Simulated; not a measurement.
Input (RI-MP2/def2-TZVPP):
A basis named .json is the Basis Set Exchange file of that set.

Input for the program:
```yaml
crystal:
  periodic: [false, false, false]
  atoms:
    - {symbol: Pb, position_ang: [0.00598624, -0.00793743, 0.79534056]}
    - {symbol: Br, position_ang: [1.21098420, -1.82920560, -0.95920018]}
    - {symbol: Br, position_ang: [-1.22500910, 1.84780187, -0.90416912]}
basis:
  gaussian:
    orbitals: def2-TZVPP
    fitting: {mean_field: def2-universal-jkfit, correlation: def2-TZVPP-RIFIT.json}
total_charge: -1
magnetization: {spin_polarized: true, initial_magnetization: 1}
correlation: {method: mp2, electrons: outside_noble_gas}
```

End of the output:

```
integrals: 0.13 GiB planned
783 factors; integrals over basis functions are off by at most 2.8e-1 eV
502 factors; integrals over basis functions are off by at most 1.2e2 eV
mean field: 0.89 GiB planned
mean field evaluation 1: about -145222.4723 eV, gradient 9.4e0 eV
mean field evaluation 2: about -145223.0258 eV, gradient 5.3e0 eV
mean field evaluation 4: about -145223.2005 eV, gradient 5.9e-1 eV
mean field evaluation 8: about -145222.2585 eV, gradient 4.5e0 eV
mean field -145223.20752030 eV, -5336.8544405457 hartree, gradient 1.0e-6 eV, S^2 0.760582; 2 other end points of the search recorded, 0 dependent functions left out
37 core orbitals not correlated
reference -145223.20752030 eV, -5336.8544405457 hartree; 10, 9 occupied and 99, 100 virtual orbitals, 502 factors
second order -10.63002170 eV of doubles, -0.00000000 eV of singles
Total energy: -145233.83754201 eV, -5337.2450866379 hartree
```
